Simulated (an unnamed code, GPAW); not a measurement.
# Mg/Ir(110): work function by functional and basis

Aim: the work function of both faces of Mg/Ir(110), and its spread over functionals and bases.

Program: GPAW 26.7.0 and the unnamed code. Level of theory: GPAW, PAW setups; slab in vacuum, in the first sound run; inputs show where later runs differ. Results are calculated unless marked as measured.

## (1) The structure

The cell holds 6 atoms: 5 Ir and 1 Mg. Cell: a = 3.840 Å, b = 2.715 Å, c = 22.062 Å, α = 90.0°, β = 90.0°, γ = 90.0°. Vacuum lies along c.

Coordinates:

```
Ir Mg
1.0
     3.84000    0.00000    0.00000
     0.00000    2.71529    0.00000
     0.00000    0.00000   22.06199
Ir Mg
5 1
Direct
  0.00000 0.00000 0.31729
  0.50000 0.50000 0.37883
  0.00000 0.00000 0.44036
  0.50000 0.50000 0.50190
  0.00000 0.00000 0.56344
  0.00000 0.50000 0.68271
```

## (2) Relaxing the atoms

The atoms are relaxed first, since the surface dipole, and with it the work function, follows the positions of the outer layers. The lowest 3 atoms are held at bulk positions and keep their forces.

File run.py:

```python
import json
import numpy as np
from ase import Atoms
from ase.constraints import FixAtoms
from ase.optimize import BFGS
from gpaw import GPAW, PW

slab = Atoms(
    ['Ir', 'Ir', 'Ir', 'Ir', 'Ir', 'Mg'],
    positions=[
        [0.00000, 0.00000, 7.00000],
        [1.92000, 1.35765, 8.35765],
        [0.00000, 0.00000, 9.71529],
        [1.92000, 1.35765, 11.07294],
        [0.00000, 0.00000, 12.43058],
        [0.00000, 1.35765, 15.06199]],
    cell=[[3.84, 0.0, 0.0], [0.0, 2.71529, 0.0], [0.0, 0.0, 22.06199]],
    pbc=[True, True, False])

slab.calc = GPAW(mode=PW(400), xc='PBE', kpts={'size': (8, 12, 1), 'gamma': True},
                 occupations={'name': 'fermi-dirac', 'width': 0.1}, nbands='200%',
                 convergence={'density': 0.0001}, maxiter=200,
                 poissonsolver={'dipolelayer': 'xy'},
                 symmetry={'tolerance': 1e-3, 'extra_ids': [1, 1, 1, 0, 0, 0]}, txt='slab.txt')
result = {}
slab.set_constraint(FixAtoms([0, 1, 2]))
path = []
opt = BFGS(slab, maxstep=0.2)
opt.attach(lambda: path.append((slab.get_potential_energy(), slab.positions.tolist(), slab.get_forces().tolist())))
result['relaxed'] = bool(opt.run(fmax=0.05, steps=30))
result['path'] = path
energy = slab.get_potential_energy()
fermi = slab.calc.get_fermi_level()
v = slab.calc.get_electrostatic_potential().mean((0, 1)) - fermi
n = slab.calc.get_pseudo_density().mean((0, 1))
L = slab.cell[2, 2]
z = np.arange(len(v)) * L / len(v)
low, high = slab.positions[:, 2].min(), slab.positions[:, 2].max()
below, above = np.interp([low - 4.8, high + 4.8], z, v)
slopes = [np.interp(x, z, np.gradient(v, z)) for x in (low - 4.8, high + 4.8)]
eps = np.array([[slab.calc.get_eigenvalues(k, s) for k in range(len(slab.calc.get_ibz_k_points()))]
                for s in range(slab.calc.get_number_of_spins())]) - fermi
top, bottom = eps[eps < 0].max(), eps[eps > 0].min()
dipole = slab.get_dipole_moment()[2]
print(f'energy {energy:.4f} eV, Fermi level {fermi:.4f} eV, dipole {dipole:.5f} e A')
print(f'potential 4.8 A off the faces, from the Fermi level: lower {below:.4f} eV, upper {above:.4f} eV')
print(f'slope of the potential there: lower {slopes[0]:.5f}, upper {slopes[1]:.5f} eV/A')
print(f'nearest levels on the mesh: {top:.4f} and {bottom:.4f} eV')
print('magnetic moment', round(slab.get_magnetic_moment(), 3))
result.update(energy=energy, fermi=fermi, dipole=dipole, below=below, above=above, slopes=slopes, edges=[top, bottom],
              z=z.tolist(), v=v.tolist(), n=n.tolist(), positions=slab.positions.tolist(),
              forces=slab.get_forces(apply_constraint=False).tolist(), moments=slab.get_magnetic_moments().tolist())
json.dump(result, open('result.json', 'w'))
```

Command:

```sh
> OMP_NUM_THREADS=1 OPENBLAS_NUM_THREADS=1 python run.py
```

Output:

```text
Step          Energy          fmax
BFGS:    0      -44.831510        1.137228
BFGS:    1      -44.862223        0.966247
BFGS:    2      -45.030729        0.594791
BFGS:    3      -45.042934        0.535519
BFGS:    4      -45.060728        0.518581
BFGS:    5      -45.071385        0.332717
BFGS:    6      -45.079934        0.495323
BFGS:    7      -45.085560        0.510752
BFGS:    8      -45.099368        0.365837
BFGS:    9      -45.107054        0.171616
BFGS:   10      -45.109076        0.027504
energy -44.9727 eV, Fermi level 2.2542 eV, dipole 0.07419 e A
potential 4.8 A off the faces, from the Fermi level: lower 5.0283 eV, upper 3.7484 eV
slope of the potential there: lower -0.00055, upper 0.00266 eV/A
nearest levels on the mesh: -0.0031 and 0.0023 eV
magnetic moment 0.0
```

Elapsed: 68 min, on 1 thread of Intel Xeon Platinum 8259CL at 2.50GHz (Skylake/Cascade Lake), shared host; peak memory 0.42 GiB.

The steps of the relaxation:

```tsv
step	energy less that of the first step (eV)	largest force (eV/Å)
1	0.0000	1.1372
2	-0.0305	0.9662
3	-0.1990	0.5948
4	-0.2113	0.5355
5	-0.2291	0.5186
6	-0.2395	0.3327
7	-0.2477	0.4953
8	-0.2535	0.5108
9	-0.2686	0.3658
10	-0.2775	0.1716
11	-0.2801	0.0275
```

The atoms that moved most (Å):

```tsv
atom	dx	dy	dz	length
Mg6	0.000	0.000	-0.383	0.383
Ir4	0.000	0.000	0.084	0.084
Ir5	0.000	0.000	-0.027	0.027
```

Final coordinates:

```xyz
6
Lattice="3.8400 0.0000 0.0000 0.0000 2.7153 0.0000 0.0000 0.0000 22.0620" Properties=species:S:1:pos:R:3
Ir    0.0000    0.0000    7.0000
Ir    1.9200    1.3576    8.3576
Ir    0.0000    0.0000    9.7153
Ir    1.9200    1.3576   11.1573
Ir    0.0000    0.0000   12.4032
Mg    0.0000    1.3576   14.6794
```

This step gave:

| Property | Result |
| --- | --- |
| dipole along the normal | 0.07419 e·Å |
| levels nearest the Fermi level on the mesh | -0.003056, 0.002253 eV from the Fermi level |
| upper work function | 3.748 eV |
| lower work function | 5.028 eV |

The electrostatic potential energy of an electron (without an applied field's), less the Fermi level, planar mean oscillates, so the rows of the table below give means over windows of 1.37 Å about each position, cut where the curve ends. Its maxima inside the range that stand out by 2 % of the span (Å: eV): 1.2: 5.03, 7.7: -10.2, 9.0: -10.7, 10.4: -9.12, 11.8: -12.7, 13.6: 1.48. Its minima: 7.0: -17.6, 8.4: -18.8, 9.7: -18.6, 11.1: -19.1, 12.4: -18.2, 14.7: -7.95.

Electrostatic potential energy of an electron (without an applied field's), less the Fermi level, planar mean against z; means over each step:

```tsv
z (Å)	electrostatic potential energy of an electron (without an applied field's), less the Fermi level, planar mean (eV)
0.69	4.94
2.06	5.03
3.43	5.02
4.79	4.80
6.17	-2.53
7.54	-14.1
8.91	-14.8
10.28	-13.6
11.65	-16.0
13.02	-6.49
14.39	-4.12
15.76	0.301
17.12	3.50
18.50	3.74
19.86	3.75
21.23	3.79
```

The pseudo valence density, planar mean oscillates, so the rows of the table below give means over windows of 1 Å about each position, cut where the curve ends. Its maxima inside the range that stand out by 2 % of the span (Å: e/Å³): 6.9: 1.42, 8.4: 1.49, 9.7: 1.49, 11.1: 1.51, 12.4: 1.47, 14.7: 1.31. Its minima: 7.8: 0.715, 9.0: 0.684, 10.5: 0.630, 11.8: 0.794, 13.9: 0.123.

The pseudo valence density, planar mean by z; means over each step:

z (Å), pseudo valence density, planar mean (e/Å³) and a bar:
```
        3       0.00 
        4       0.00 
        5       0.01 
        6       0.20 #####
        7       1.09 #############################
        8       1.05 ############################
        9       0.94 #########################
       10       1.06 ############################
       11       1.13 ##############################
       12       1.09 #############################
       13       0.60 ################
       14       0.30 ########
       15       0.64 #################
       16       0.03 #
       17       0.01 
       18       0.00 
       19       0.00
```

The relaxation lowered the energy of the cell by 0.280 eV (energies extrapolated to zero smearing; the optimiser's log prints free energies). The largest force left on a free atom is 0.028 eV/Å.

## (3) Plane waves, PBE

With the geometry fixed, the planar mean of the potential gives the vacuum level on each side.

Changes to run.py since step 2:

```diff
@@ -3,4 +3,2 @@
 from ase import Atoms
-from ase.constraints import FixAtoms
-from ase.optimize import BFGS
 from gpaw import GPAW, PW
@@ -13,5 +11,5 @@
         [0.00000, 0.00000, 9.71529],
-        [1.92000, 1.35765, 11.07294],
-        [0.00000, 0.00000, 12.43058],
-        [0.00000, 1.35765, 15.06199]],
+        [1.92000, 1.35765, 11.15730],
+        [-0.00000, -0.00000, 12.40318],
+        [0.00000, 1.35765, 14.67938]],
     cell=[[3.84, 0.0, 0.0], [0.0, 2.71529, 0.0], [0.0, 0.0, 22.06199]],
@@ -21,12 +19,6 @@
                  occupations={'name': 'fermi-dirac', 'width': 0.1}, nbands='200%',
-                 convergence={'density': 0.0001}, maxiter=200,
+                 convergence={'density': 1e-05}, maxiter=200,
                  poissonsolver={'dipolelayer': 'xy'},
-                 symmetry={'tolerance': 1e-3, 'extra_ids': [1, 1, 1, 0, 0, 0]}, txt='slab.txt')
+                 symmetry={'tolerance': 1e-3}, txt='slab.txt')
 result = {}
-slab.set_constraint(FixAtoms([0, 1, 2]))
-path = []
-opt = BFGS(slab, maxstep=0.2)
-opt.attach(lambda: path.append((slab.get_potential_energy(), slab.positions.tolist(), slab.get_forces().tolist())))
-result['relaxed'] = bool(opt.run(fmax=0.05, steps=30))
-result['path'] = path
 energy = slab.get_potential_energy()
```

Output:

```text
energy -44.9727 eV, Fermi level 2.2525 eV, dipole 0.07339 e A
potential 4.8 A off the faces, from the Fermi level: lower 5.0282 eV, upper 3.7540 eV
slope of the potential there: lower -0.00048, upper 0.00258 eV/A
nearest levels on the mesh: -0.0034 and 0.0018 eV
magnetic moment 0.0
```

It took 12 min on 1 thread; peak memory 0.42 GiB.

This step gave:

* dipole along the normal: 0.07339 e·Å
* levels nearest the Fermi level on the mesh: -0.003371, 0.001800 eV from the Fermi level
* upper work function: 3.754 eV

The electrostatic potential energy of an electron (without an applied field's), less the Fermi level, planar mean oscillates, so the rows of the table below give means over windows of 1.37 Å about each position, cut where the curve ends. Its maxima inside the range that stand out by 2 % of the span (Å: eV): 1.6: 5.03, 7.7: -10.2, 9.0: -10.7, 10.4: -9.12, 11.8: -12.7, 13.6: 1.48. Its minima: 7.0: -17.6, 8.4: -18.8, 9.7: -18.6, 11.1: -19.1, 12.4: -18.2, 14.7: -7.94.

The electrostatic potential energy of an electron (without an applied field's), less the Fermi level, planar mean by z; means over each step:

```tsv
z (Å)	electrostatic potential energy of an electron (without an applied field's), less the Fermi level, planar mean (eV)
0.69	4.94
2.06	5.03
3.43	5.02
4.79	4.80
6.17	-2.53
7.54	-14.1
8.91	-14.8
10.28	-13.6
11.65	-16.0
13.02	-6.48
14.39	-4.12
15.76	0.305
17.12	3.50
18.50	3.74
19.86	3.75
21.23	3.79
```

The pseudo valence density, planar mean oscillates, so the rows of the table below give means over windows of 1 Å about each position, cut where the curve ends. Its maxima inside the range that stand out by 2 % of the span (Å: e/Å³): 6.9: 1.42, 8.4: 1.49, 9.7: 1.49, 11.1: 1.51, 12.4: 1.47, 14.7: 1.31. Its minima: 7.8: 0.715, 9.0: 0.684, 10.5: 0.630, 11.8: 0.794, 13.9: 0.123.

Table of pseudo valence density, planar mean by z; means over each step:

```tsv
z (Å)	pseudo valence density, planar mean (e/Å³)
3	6.6e-5
4	8.9e-4
5	0.0125
6	0.197
7	1.09
8	1.05
9	0.944
10	1.06
11	1.13
12	1.09
13	0.598
14	0.295
15	0.637
16	0.0347
17	0.00669
18	8.9e-4
19	1.0e-4
```

Force by atom:

```tsv
atom	x (eV/Å)	y (eV/Å)	z (eV/Å)	size
Ir1	0.00	0.00	1.30	1.30
Ir2	0.00	0.00	-0.98	0.98
Ir3	0.00	0.00	-0.36	0.36
Ir4	0.00	0.00	0.03	0.03
Ir5	0.00	0.00	0.00	0.00
Mg6	0.00	0.00	0.00	0.00
```

The potential is flat to 0.003 eV/Å where it is read, so the vacuum is wide enough.

## (4) Self-consistent run: xc = "revPBE"

The same geometry under revPBE, to see how far the functional moves the levels against the vacuum.

Changes to run.py since step 3:

```diff
@@ -17,3 +17,3 @@
 
-slab.calc = GPAW(mode=PW(400), xc='PBE', kpts={'size': (8, 12, 1), 'gamma': True},
+slab.calc = GPAW(mode=PW(400), xc='revPBE', kpts={'size': (8, 12, 1), 'gamma': True},
                  occupations={'name': 'fermi-dirac', 'width': 0.1}, nbands='200%',
```

Output:

```text
energy -42.4485 eV, Fermi level 2.3344 eV, dipole 0.06879 e A
potential 4.8 A off the faces, from the Fermi level: lower 4.8870 eV, upper 3.6926 eV
slope of the potential there: lower -0.00052, upper 0.00269 eV/A
nearest levels on the mesh: -0.0045 and 0.0025 eV
magnetic moment 0.0
```

Run time: 11 min. Hardware: 1 thread; peak memory 0.42 GiB.

Numbers from this step:

| Quantity | Value |
| --- | --- |
| dipole along the normal | 0.06879 e·Å |
| levels nearest the Fermi level on the mesh | -0.004490, 0.002512 eV from the Fermi level |
| upper work function | 3.693 eV |
| lower work function | 4.887 eV |

The electrostatic potential energy of an electron (without an applied field's), less the Fermi level, planar mean oscillates, so the rows of the table below give means over windows of 1.37 Å about each position, cut where the curve ends. Its maxima inside the range that stand out by 2 % of the span (Å: eV): 1.2: 4.89, 7.7: -10.2, 9.0: -10.8, 10.4: -9.17, 11.8: -12.8, 13.6: 1.40. Its minima: 7.0: -17.7, 8.4: -18.9, 9.7: -18.7, 11.1: -19.1, 12.4: -18.2, 14.7: -8.03.

Electrostatic potential energy of an electron (without an applied field's), less the Fermi level, planar mean against z; means over each step:

```tsv
z (Å)	electrostatic potential energy of an electron (without an applied field's), less the Fermi level, planar mean (eV)
0.69	4.81
2.06	4.89
3.43	4.88
4.79	4.67
6.17	-2.62
7.54	-14.1
8.91	-14.8
10.28	-13.7
11.65	-16.1
13.02	-6.55
14.39	-4.21
15.76	0.236
17.12	3.44
18.50	3.68
19.86	3.69
21.23	3.73
```

Table of pseudo valence density, planar mean by z:

```tsv
z (Å)	pseudo valence density, planar mean (e/Å³)
0.00	0
0.63	0
1.26	0
1.68	2.1e-6
2.31	8.6e-6
2.94	4.3e-5
3.57	2.1e-4
4.20	0.00105
4.62	0.00315
5.25	0.0172
5.88	0.102
6.51	0.583
7.14	1.36
7.77	0.714
8.19	1.36
8.82	0.810
9.46	1.17
10.09	0.933
10.72	0.816
11.14	1.51
11.77	0.794
12.40	1.47
13.03	0.424
13.66	0.142
14.08	0.160
14.71	1.31
15.34	0.100
15.97	0.0335
16.60	0.0122
17.23	0.00351
17.65	0.00146
18.28	3.9e-4
18.91	1.0e-4
19.54	2.7e-5
20.17	6.9e-6
20.59	2.7e-6
21.22	0
21.85	0
```

Force by atom:

```tsv
atom	x (eV/Å)	y (eV/Å)	z (eV/Å)	size
Ir1	0.00	0.00	1.10	1.10
Ir2	0.00	0.00	-1.01	1.01
Ir3	0.00	0.00	-0.35	0.35
Ir4	0.00	0.00	0.06	0.06
Ir5	0.00	0.00	0.09	0.09
Mg6	0.00	0.00	0.12	0.12
```

The upper face's work function is 3.693 eV, against 3.754 eV in the first plane-wave PBE run at this geometry.

## (5) OptPBE vdW: xc = "optPBE-vdW"

The same geometry under optPBE-vdW, to see how far the functional moves the levels against the vacuum (the van der Waals functionals take revPBE setups).

Changes to run.py since step 4:

```diff
@@ -17,3 +17,3 @@
 
-slab.calc = GPAW(mode=PW(400), xc='revPBE', kpts={'size': (8, 12, 1), 'gamma': True},
+slab.calc = GPAW(mode=PW(400), xc='optPBE-vdW', kpts={'size': (8, 12, 1), 'gamma': True},
                  occupations={'name': 'fermi-dirac', 'width': 0.1}, nbands='200%',
```

Output:

```text
energy -131.5820 eV, Fermi level 2.1658 eV, dipole 0.07854 e A
potential 4.8 A off the faces, from the Fermi level: lower 5.2265 eV, upper 3.8621 eV
slope of the potential there: lower -0.00076, upper 0.00436 eV/A
nearest levels on the mesh: -0.0008 and 0.0013 eV
magnetic moment 0.0
```

Run time: 13 min. Hardware: 1 thread; peak memory 0.55 GiB.

This step gave:

| Item | Value |
| --- | --- |
| dipole along the normal | 0.07854 e·Å |
| levels nearest the Fermi level on the mesh | -7.51e-4, 0.001293 eV from the Fermi level |
| upper work function | 3.862 eV |
| lower work function | 5.227 eV |

The electrostatic potential energy of an electron (without an applied field's), less the Fermi level, planar mean oscillates, so the rows of the table below give means over windows of 1.37 Å about each position, cut where the curve ends. Its maxima inside the range that stand out by 2 % of the span (Å: eV): 1.4: 5.23, 7.7: -10.1, 9.0: -10.7, 10.4: -9.09, 11.8: -12.7, 13.6: 1.42. Its minima: 7.0: -17.6, 8.4: -18.8, 9.7: -18.6, 11.1: -19.0, 12.4: -18.1, 14.7: -7.95.

The electrostatic potential energy of an electron (without an applied field's), less the Fermi level, planar mean by z; means over each step:

z (Å), electrostatic potential energy of an electron (without an applied field's), less the Fermi level, planar mean (eV) and a bar from the least value:
```
     0.69        5.1 ##############################
     2.06        5.2 ##############################
     3.43        5.2 ##############################
     4.79        5.0 ##############################
     6.17       -2.5 ###################
     7.54      -14.0 ###
     8.91      -14.7 ##
    10.28      -13.6 ###
    11.65      -16.0 
    13.02       -6.5 #############
    14.39       -4.2 #################
    15.76        0.3 #######################
    17.12        3.6 ############################
    18.50        3.8 ############################
    19.86        3.9 ############################
    21.23        3.9 ############################
```

The upper face's work function is 3.862 eV, against 3.754 eV in the first plane-wave PBE run at this geometry.

## (6) Self-consistent run: xc = "vdW-DF2"

The same geometry under vdW-DF2, to see how far the functional moves the levels against the vacuum (the van der Waals functionals take revPBE setups).

Changes to run.py since step 5:

```diff
@@ -17,3 +17,3 @@
 
-slab.calc = GPAW(mode=PW(400), xc='optPBE-vdW', kpts={'size': (8, 12, 1), 'gamma': True},
+slab.calc = GPAW(mode=PW(400), xc='vdW-DF2', kpts={'size': (8, 12, 1), 'gamma': True},
                  occupations={'name': 'fermi-dirac', 'width': 0.1}, nbands='200%',
```

Output:

```text
energy -841.0198 eV, Fermi level 2.2138 eV, dipole 0.08487 e A
potential 4.8 A off the faces, from the Fermi level: lower 5.3906 eV, upper 3.9161 eV
slope of the potential there: lower -0.00086, upper 0.00438 eV/A
nearest levels on the mesh: -0.0013 and 0.0020 eV
magnetic moment 0.0
```

Wall time 11 min (1 thread); peak memory 0.55 GiB.

This step gave:

```
dipole along the normal                    : 0.08487 e·Å
levels nearest the Fermi level on the mesh : -0.001267, 0.002004 eV from the Fermi level
upper work function                        : 3.916 eV
lower work function                        : 5.391 eV
```

The upper face's work function is 3.916 eV, against 3.754 eV in the first plane-wave PBE run at this geometry.

## (7) All levels side by side

Times are for 1 thread of Intel Xeon Platinum 8259CL at 2.50GHz (Skylake/Cascade Lake), shared host. The runs compared:

```tsv
no.	run	upper work function (eV)	lower work function (eV)	time	memory (GiB)
1	pw	3.754	5.028	12 min	0.42
2	revPBE	3.693	4.887	11 min	0.42
3	optPBE vdW	3.862	5.227	13 min	0.55
4	vdW DF2	3.916	5.391	11 min	0.55
```

## (8) Real-space grid

A real-space grid is a second complete basis, so it checks the plane-wave result.

Changes to run.py since step 6:

```diff
@@ -3,3 +3,3 @@
 from ase import Atoms
-from gpaw import GPAW, PW
+from gpaw import GPAW
 
@@ -17,3 +17,3 @@
 
-slab.calc = GPAW(mode=PW(400), xc='vdW-DF2', kpts={'size': (8, 12, 1), 'gamma': True},
+slab.calc = GPAW(mode='fd', h=0.18, xc='PBE', kpts={'size': (8, 12, 1), 'gamma': True},
                  occupations={'name': 'fermi-dirac', 'width': 0.1}, nbands='200%',
```

Output:

```text

```

Elapsed: 47 min, on 1 thread; peak memory 2.5 GiB.

The run was cut off at its time limit.

## (9) Atomic orbitals

Atom-centred orbitals end a few angstrom from the surface, which tests how much the density's tail matters.

Changes to run.py since step 8:

```diff
@@ -17,4 +17,4 @@
 
-slab.calc = GPAW(mode='fd', h=0.18, xc='PBE', kpts={'size': (8, 12, 1), 'gamma': True},
-                 occupations={'name': 'fermi-dirac', 'width': 0.1}, nbands='200%',
+slab.calc = GPAW(mode='lcao', basis='dzp', h=0.18, xc='PBE', kpts={'size': (8, 12, 1), 'gamma': True},
+                 occupations={'name': 'fermi-dirac', 'width': 0.1}, nbands='120%',
                  convergence={'density': 1e-05}, maxiter=200,
```

Output:

```text

```

It took 47 min on 1 thread; peak memory 0.46 GiB.

The run was cut off at its time limit.

(Continued in part 2 of 2.)

[Logs are printed without paths, hosts, clocks, repeated set-up lines and the standing remarks that a program may print on its own settings, such as how far it seeks lower states.]

[Hosts, paths, dates, database ids (printed as entryN), source tags and the programs' standing remarks are cut or masked in the printed files.]
